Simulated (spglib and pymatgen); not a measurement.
Tm(FeSn)₆ in P6/mmm

Space group P6/mmm (No. 191); a = b = 5.412 Å, c = 8.916 Å, α = β = 90.00°, γ = 120.00°

```tsv
atom	site	symmetry	x	y	z
Tm	1a	6/mmm	0.0000	0.0000	0.0000
Fe	6i	2mm	0.5000	0.5000	0.2456
Sn	2c	-6m2	0.3333	0.6667	0.0000
Sn	2d	-6m2	0.3333	0.6667	0.5000
Sn	2e	6mm	0.0000	0.0000	0.3366
```

Question: Describe the stacking of atomic layers parallel to (001) and the surface mesh of an ideal cut.

Answer: Surface mesh 5.412 Å × 5.412 Å, angle 120.0°, area 25.37 Å². The stacking repeats (up to a lateral shift) every 8.916 Å. Layers (atoms within 0.1 Å grouped), per mesh:

| layer | height (Å) | atoms | gap to next (Å) |
|---|---|---|---|
| 1 | 0.00 | Fe3 | 0.81 |
| 2 | 0.81 | Sn | 1.46 |
| 3 | 2.27 | Sn2 | 1.46 |
| 4 | 3.73 | Sn | 0.81 |
| 5 | 4.54 | Fe3 | 2.19 |
| 6 | 6.73 | Sn2 Tm | 2.19 |

The structure is the DFT-relaxed one (GGA, GGA+U or r2SCAN) of Materials Project entry mp-1104538. Analysis: spglib and pymatgen, 0.01 Å.
